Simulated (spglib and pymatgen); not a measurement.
Mn4SiMoC: one structure

Mn4SiMoC: orthorhombic, a = 10.1878 Å, b = 8.0785 Å, c = 7.6366 Å, α = 90.00°, β = 90.00°, γ = 90.00°.

Give the spacings of the planes (-1 1 3) and (322) and the angle between them.

d(-1 1 3) = 2.362 Å, d(322) = 2.149 Å, angle between normals 57.9°; both lie in the zone [-4 11 -5].

Give the spacings of the planes (212) and (3 -1 -1) and the angle between them.

d(212) = 2.858 Å, d(3 -1 -1) = 2.897 Å, angle between normals 86.1°; both lie in the zone [1 8 -5].

Compute d for (201) and (212) and their interplanar angle.

d(201) = 4.238 Å, d(212) = 2.858 Å, angle between normals 28.1°; both lie in the zone [-1 -2 2].

Structure: Materials Project mp-1222006, relaxed with DFT. Worked out with spglib and pymatgen to 0.01 Å.
